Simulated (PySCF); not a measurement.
H4O4Zr, SMILES [OH][Zr]([OH])([OH])[OH], multiplicity 1. Atoms are numbered in the order given.

```xyz
9

Zr     0.0000     0.0000     0.0000
O      1.1162     1.1162    -1.1162
H      1.6686     1.6686    -1.6686
O     -1.1162     1.1162     1.1162
H     -1.6686     1.6686     1.6686
O     -1.1162    -1.1162    -1.1162
H     -1.6686    -1.6686    -1.6686
O      1.1162    -1.1162     1.1162
H      1.6686    -1.6686     1.6686
```
Charge 0, spin multiplicity 1.

Coordinates come from a r2SCAN-D4/def2-SVP optimisation. The multiplicity is an assumed one; no other spin state was optimised. The isomer is the one that the SMILES or the coordinates give; other isomers of the formula were not compared. The def2 effective core potentials stand for the cores of Zr; spin–orbit coupling is left out. The values are those of a single conformer.

Level of theory: r2SCAN/def2-TZVP in PySCF.

The molecule is in vacuum.

The total energy comes out as -350.64141 hartree. The point group is Td and the highest occupied level is -7.16 eV. The lowest empty level is 0.01 eV, the orbital gap is 7.17 eV and the dipole moment is 0.00 D. The quadrupole, principal values (traceless, Buckingham form, about the centre of nuclear charge) is 0.00, 0.00, 0.00 D·Å and the mean static polarisability is 52.5 bohr³ (7.78 Å³). The polarisability, principal values is 52.5, 52.5, 52.5 bohr³.
